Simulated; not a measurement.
A user runs the unnamed code on Cr₂HgTe₄ (I-4, 7 atoms in the cell) and asks whether the run is sound. The aim is a self-consistent single point with DFT, PBE, plane waves, default PAW files.

Cell that was meant: a = 7.5218 Å, b = 7.5218 Å, c = 7.5218 Å, α = 129.24°, β = 129.24°, γ = 74.62°.

Part of the input:

```yaml
    - [3.223699, -3.223699, 5.982721]
    - [3.223699, 3.223699, -5.982721]
  atoms:
    - { symbol: Cr, position: [0.500000, 0.500000, 0.000000] }
    - { symbol: Cr, position: [0.250000, 0.750000, 0.500000] }
    - { symbol: Hg, position: [0.000000, 0.000000, 0.000000] }
    - { symbol: Te, position: [0.390000, 0.880000, 0.010000] }
    - { symbol: Te, position: [0.870000, 0.380000, 0.990000] }
```

Output, abridged:

```
WARN basis.ecutwfc = 420 eV, the default
WARN dft: RAYON_NUM_THREADS=1 ignored (pool sized by the plan → 1); use --threads N
   [... lines left out ...]
Symmetry: 4 space group operations
Space group: I-4 (ITA 82), of the structure as read, at distance tolerance 6.3e-5 Å
k-points: 6 of 27 (time reversal used)
Initial density: superposition of atomic densities (chi_scale 0.1, normalization cell, long waves kept (reshape's long-wave potential 0.02 eV rms))
Initial wavefunctions: pseudopotential atomic-orbital guess
Eigensolver: davidson
Functional: x = pbe(κ = 0.804, μ = 0.2195149727645171), c = pbe(β = 0.06672455060314922)
SCF iter   1: F=—  HF=-48486.461866 eV  |F-HF|=—  |Δ(HF+E_count)|=         —  Δρ=1.57e-2 (↑1.57e-2 ↓1.57e-2)  dr2=6.60e0  dr2_m=0.00e0  M=0.000 μB ∫|m|=0.000 μB  β_m=0.30  ethr=3.10e-3  ⟨swp⟩=6.2  Hψ=1478  notcnv=0
all-band conjugate gradients solve this SCF's bands
preconditioner: auto → Kerker (q_TF=auto, 2.389 Å⁻¹)
   [... lines left out ...]
SCF iter  21: F=—  HF=-48488.024978 eV  |F-HF|=—  |Δ(HF+E_count)|=   9.95e-9  S|Δr|=    0.00e0  Δρ=4.90e-6 (↑4.90e-6 ↓1.09e-6)  dr2=1.22e-7  dr2_m=9.31e-9  M=5.990 μB ∫|m|=8.639 μB  β_m=0.79  ethr=2.46e-10  ⟨swp⟩=1.8  Hψ=852  notcnv=0  defer=47
SCF iter  22: F=-48488.024978 eV  HF=-48488.024978 eV  |F-HF|=7.71e-10  |Δ(HF+E_count)|=   8.83e-9  S|Δr|=    0.00e0  Δρ=3.34e-7 (↑3.34e-7 ↓3.19e-7)  dr2=3.06e-9  dr2_m=2.15e-11  M=5.990 μB ∫|m|=8.639 μB  ethr=8.93e-11  ⟨swp⟩=11.8  Hψ=3178  notcnv=0
SCF 1 converged in 22 iterations: F = -48488.024978 eV  dr2 = 3.06e-9
Stability not checked (fill_not_monotonic)
Magnetization: 5.9904 μB (58.9952 up, 53.0048 down)
Absolute magnetization: 8.6491 μB (∫|ρ↑−ρ↓|, with the PAW one-centre terms)
Spin contamination: 0.8261 ħ² per cell (⟨S²⟩ above its minimum at these occupations)
Per-site moments (μB) at R_I (Å): [(3.2564606398494296, 1.1230332968664052), (3.2741209713775126, 1.1274005475192899), (0.004632652240589483, 1.1540952893893035), (-0.19214567660273585, 1.1230332968664054), (-0.19214567660273402, [...]
Free energy (F): -48488.024978 eV
   [... lines left out ...]
Fermi energy:    6.400494 eV
   [... lines left out ...]
  atom   7  Te    -0.25851842    -0.83683442    -0.31353255
--- Stress (GPa, compression-positive) ---
       -2.040566       0.000000      -0.000000
       -0.000000      -2.040566      -0.000000
       -0.000000      -0.000000      -1.583350
  P = ⅓ Tr σ = -1.8882 GPa (-18.882 kbar)
  The stress holds the Pulay correction. Without it, at fixed plane waves, as pw.x and ABINIT print it: P = -1.9137 GPa
```

Problem. Can these results be used? Check the input.

Solution. The results can be used. The input holds a spin-polarised run without starting moments, which can do harm: if both spin channels start alike, symmetry can keep them alike, and the run can end in a non-magnetic state; some programs refuse such an input or seed a moment themselves. Here it did none. The run converged in 22 iterations, and against the sound input the free energy is nearly the same (within 1 meV/atom), the pressure stays at -1.89 GPa, the largest force stays at 0.930 eV/Å and the size of the net moment stays at 0.86 μB/atom.

An input that runs soundly differs in these lines (not the only fix; some lines may just follow from the change or write a value another way):
```diff
-    - { symbol: Cr, position: [0.500000, 0.500000, 0.000000] }
-    - { symbol: Cr, position: [0.250000, 0.750000, 0.500000] }
+    - { symbol: Cr, position: [0.500000, 0.500000, 0.000000], spin: 3.0 }
+    - { symbol: Cr, position: [0.250000, 0.750000, 0.500000], spin: 3.0 }
```

With that input, the run converged in 26 iterations: free energy E − TS (on the zero of these files) -48488.0250 eV; Fermi level (on the code's own zero) 6.40 eV; pressure -1.89 GPa; largest force (vector length) 0.930 eV/Å; size of the cell's spin moment 5.99 μB (DFT, PBE, plane waves, default PAW files).

On the sound input: the starting cell was generated: these elements placed on a structure prototype, without a prior relaxation; it need not be a known phase or ordering of this composition. The magnetic order is the one reached from the typed start; others were not searched systematically. The unnamed code's pressure includes its estimate of the finite-basis (Pulay) stress.

Keys are those of the unnamed code.
